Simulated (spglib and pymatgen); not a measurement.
Cs3SbSe4 in Pnma

Space group Pnma (No. 62); a = 10.3117 Å, b = 12.0994 Å, c = 10.6175 Å, α = β = γ = 90.00°

```csv
atom,site,symmetry,x,y,z
Cs,8d,1,0.0530,0.0418,0.1978
Cs,4c,.m.,0.1473,0.7500,0.4143
Sb,4c,.m.,0.2714,0.2500,0.4771
Se,8d,1,0.1509,0.0793,0.5346
Se,4c,.m.,0.0109,0.7500,0.0813
Se,4c,.m.,0.3050,0.2500,0.2450
```

All Se atoms are moved by 0.15 Å along [001], the rest is kept.

Which space group has the crystal after this change?

Orthorhombic, point group mm2 (order 4, from 8), Pearson symbol oP32. Geometry alone; nothing is said of energy. Sites in one of the equivalent settings:

Space group Pmn2₁ (No. 31); a = 12.0994 Å, b = 10.3117 Å, c = 10.6175 Å, α = β = γ = 90.00°

| atom | site | symmetry | x | y | z |
|---|---|---|---|---|---|
| Cs | 4b | 1 | 0.2082 | 0.3030 | 0.3022 |
| Cs | 4b | 1 | 0.2918 | 0.1970 | 0.6978 |
| Cs | 2a | m.. | 0.0000 | 0.1027 | 0.9143 |
| Cs | 2a | m.. | 0.5000 | 0.3973 | 0.0857 |
| Sb | 2a | m.. | 0.0000 | 0.0214 | 0.4771 |
| Sb | 2a | m.. | 0.0000 | 0.5214 | 0.0229 |
| Se | 4b | 1 | 0.3293 | 0.0991 | 0.0204 |
| Se | 4b | 1 | 0.3293 | 0.5991 | 0.4513 |
| Se | 2a | m.. | 0.5000 | 0.2609 | 0.4046 |
| Se | 2a | m.. | 0.0000 | 0.2391 | 0.5672 |
| Se | 2a | m.. | 0.0000 | 0.0550 | 0.2309 |
| Se | 2a | m.. | 0.0000 | 0.5550 | 0.2409 |

Structure: Materials Project mp-17811, relaxed with DFT. Worked out with spglib and pymatgen to 0.01 Å.
